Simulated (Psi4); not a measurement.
CH$_{8}$As$_{2}$O$_{2}$Si, singlet, at a GFN2-xTB geometry; B3LYP/def2-SVP in Psi4.

Here is a job for Psi4.
```
memory 2 GB

molecule mol {
0 1
C    -2.364248   -1.206060   -0.220663
O    -1.330501   -0.890309   -1.091687
Si    0.034284   -0.115386   -0.580024
O     0.909243   -0.020978   -1.960078
As   -0.559746    2.064853    0.079123
As    1.230332   -1.523054    0.868410
H    -2.011712   -1.873248    0.576392
H    -3.149989   -1.707713   -0.784828
H    -2.775783   -0.298683    0.240354
H     0.468456   -0.241974   -2.776867
H     0.811126    2.327502    0.627223
H    -0.982734    1.586971    1.448700
H     2.199616   -0.430999    1.208918
H     0.387246   -1.099169    2.049942
}

set {
  basis def2-svp
  reference rks
}

energy('b3lyp')
print_variables()
```

Task: Predict the main parts of the log of this Psi4 run.

Result: 
```
   => Loading Basis Set <=

    Name: DEF2-SVP
    Role: ORBITAL
    Keyword: BASIS

         ---------------------------------------------------------
                                   SCF
               by Justin Turney, Rob Parrish, Andy Simmonett
                          and Daniel G. A. Smith
                              RKS Reference
         ---------------------------------------------------------

  ==> Geometry <==

    Molecular point group: c1
    Full point group: C1

    Geometry (in Angstrom), charge = 0, multiplicity = 1:

       Center              X                  Y                   Z               Mass
    ------------   -----------------  -----------------  -----------------  -----------------
         C           -2.412092998933    -1.234618060630    -0.246385155499    12.000000000000
         O           -1.378345998933    -0.918867060630    -1.117409155499    15.994914619570
         SI          -0.013560998933    -0.143944060630    -0.605746155499    27.976926534650
         O            0.861398001067    -0.049536060630    -1.985800155499    15.994914619570
         AS          -0.607590998933     2.036294939370     0.053400844501    74.921594570000
         AS           1.182487001067    -1.551612060630     0.842687844501    74.921594570000
         H           -2.059556998933    -1.901806060630     0.550669844501     1.007825032230
         H           -3.197833998933    -1.736271060630    -0.810550155499     1.007825032230
         H           -2.823627998933    -0.327241060630     0.214631844501     1.007825032230
         H            0.420611001067    -0.270532060630    -2.802589155499     1.007825032230
         H            0.763281001067     2.298943939370     0.601500844501     1.007825032230
         H           -1.030578998933     1.558412939370     1.422977844501     1.007825032230
         H            2.151771001067    -0.459557060630     1.183195844501     1.007825032230
         H            0.339401001067    -1.127727060630     2.024219844501     1.007825032230

  Running in c1 symmetry.

  Rotational constants: A =      0.04949  B =      0.02222  C =      0.01969 [cm^-1]
  Rotational constants: A =   1483.58493  B =    666.24289  C =    590.32368 [MHz]
  Nuclear repulsion =  864.904494164286234

  Charge       = 0
  Multiplicity = 1
  Electrons    = 110
  Nalpha       = 55
  Nbeta        = 55

  ==> Algorithm <==

  SCF Algorithm Type is DF.
  DIIS enabled.
  MOM disabled.
  Fractional occupation disabled.
  Guess Type is SAD.
  Energy threshold   = 1.00e-06
  Density threshold  = 1.00e-06
  Integral threshold = 1.00e-12

  ==> Primary Basis <==

  Basis Set: DEF2-SVP
    Blend: DEF2-SVP
    Number of shells: 74
    Number of basis functions: 164
    Number of Cartesian functions: 174
    Spherical Harmonics?: true
    Max angular momentum: 2

  ==> DFT Potential <==

   => LibXC <=

    Version 7.1.2
    S. Lehtola, C. Steigemann, M. J. T. Oliveira, and M. A. L. Marques,  SoftwareX 7, 1–5 (2018) (10.1016/j.softx.2017.11.002)

   => Composite Functional: B3LYP <=

    B3LYP Hyb-GGA Exchange-Correlation Functional

    P. J. Stephens, F. J. Devlin, C. F. Chabalowski, and M. J. Frisch,  J. Phys. Chem. 98, 11623 (1994) (10.1021/j100096a001)

    Deriv               =              1
    GGA                 =           TRUE
    Meta                =          FALSE

    Exchange Hybrid     =           TRUE
    MP2 Hybrid          =          FALSE

   => Exchange Functionals <=

    0.0800   Slater exchange
    0.7200         Becke 88

   => Exact (HF) Exchange <=

    0.2000               HF

   => Correlation Functionals <=

    0.1900   Vosko, Wilk & Nusair (VWN5_RPA)
    0.8100   Lee, Yang & Parr

   => LibXC Density Thresholds  <==

    XC_HYB_GGA_XC_B3LYP:  1.00E-15

   => Molecular Quadrature <=

    Radial Scheme          =       TREUTLER
    Pruning Scheme         =           NONE
    Nuclear Scheme         =       TREUTLER

    Blocking Scheme        =         OCTREE
[...]

  ==> MemDFJK: Density-Fitted J/K Matrices <==

    J tasked:                   Yes
    K tasked:                   Yes
    wK tasked:                   No
    Algorithm:                 Core
    Schwarz Cutoff:           1E-12
    Mask sparsity (%):      10.0833
    Fitting Condition:        1E-10

   => Auxiliary Basis Set <=

  Basis Set: (DEF2-SVP AUX)
    Blend: DEF2-UNIVERSAL-JKFIT
    Number of shells: 281
    Number of basis functions: 1033
    Number of Cartesian functions: 1332
    Spherical Harmonics?: true
    Max angular momentum: 5

  Minimum eigenvalue in the overlap matrix is 4.0373216865E-03.
  Reciprocal condition number of the overlap matrix is 7.5422100656E-04.
    Using symmetric orthogonalization.

  ==> Pre-Iterations <==

  SCF Guess: Superposition of Atomic Densities via on-the-fly atomic UHF (no occupation information).

   -------------------------
    Irrep   Nso     Nmo
   -------------------------
     A        164     164
   -------------------------
    Total     164     164
   -------------------------

  ==> Iterations <==

                           Total Energy        Delta E     RMS |[F,P]|

   @DF-RKS iter SAD: -4947.58273122375249   -4.94758e+03   0.00000e+00
   @DF-RKS iter   1: -4951.42266855518574   -3.83994e+00   2.06208e-02 ADIIS/DIIS
   @DF-RKS iter   2: -4949.94778763836712    1.47488e+00   2.93530e-02 ADIIS/DIIS
   @DF-RKS iter   3: -4953.98747549214568   -4.03969e+00   1.38461e-03 ADIIS/DIIS
   @DF-RKS iter   4: -4953.98972300369223   -2.24751e-03   1.15184e-03 ADIIS/DIIS
   @DF-RKS iter   5: -4954.00357349561455   -1.38505e-02   1.05031e-04 ADIIS/DIIS
   @DF-RKS iter   6: -4954.00371235279908   -1.38857e-04   3.36517e-05 DIIS
   @DF-RKS iter   7: -4954.00372600546871   -1.36527e-05   9.59779e-06 DIIS
   @DF-RKS iter   8: -4954.00372686356695   -8.58098e-07   3.40961e-06 DIIS
   @DF-RKS iter   9: -4954.00372699752643   -1.33959e-07   3.89696e-07 DIIS
  Energy and wave function converged.

  ==> Post-Iterations <==

   Electrons on quadrature grid:
      Ntotal   =  109.9998878145 ; deviation = -1.122e-04

    Orbital Energies [Eh]
    ---------------------

    Doubly Occupied:

[...]
      55A     -0.236013

    Virtual:

[...]
     164A      3.696150

    Final Occupation by Irrep:
              A
    DOCC [    55 ]
    NA   [    55 ]
    NB   [    55 ]

  @DF-RKS Final Energy: -4954.00372699752643

   => Energetics <=

    Nuclear Repulsion Energy =            864.9044941642862341
    One-Electron Energy =               -8619.6951261414069450
    Two-Electron Energy =                2972.1549262107341747
    DFT Exchange-Correlation Energy =    -171.3680212311399202
    Empirical Dispersion Energy =           0.0000000000000000
    VV10 Nonlocal Energy =                  0.0000000000000000
    Total Energy =                      -4954.0037269975264280

Computation Completed

Properties will be evaluated at   0.000000,   0.000000,   0.000000 [a0]

Properties computed using the SCF density matrix

 Multipole Moments:

 ------------------------------------------------------------------------------------
     Multipole            Electronic (a.u.)      Nuclear  (a.u.)        Total (a.u.)
 ------------------------------------------------------------------------------------

 L = 1.  Multiply by 2.5417464519 to convert [e a0] to [Debye]
 Dipole X            :          9.4223238           -9.9455566           -0.5232327
 Dipole Y            :          5.7925627           -5.9363718           -0.1438091
 Dipole Z            :          5.4770499           -5.3468820            0.1301679
 Magnitude           :                                                    0.5580298

 ------------------------------------------------------------------------------------

  Variable Map:
  ----------------------------------------------------------------------------
[...]
  Array Variable Map:
  ----------------------------------------------------------------------------
[...]
[...]
```
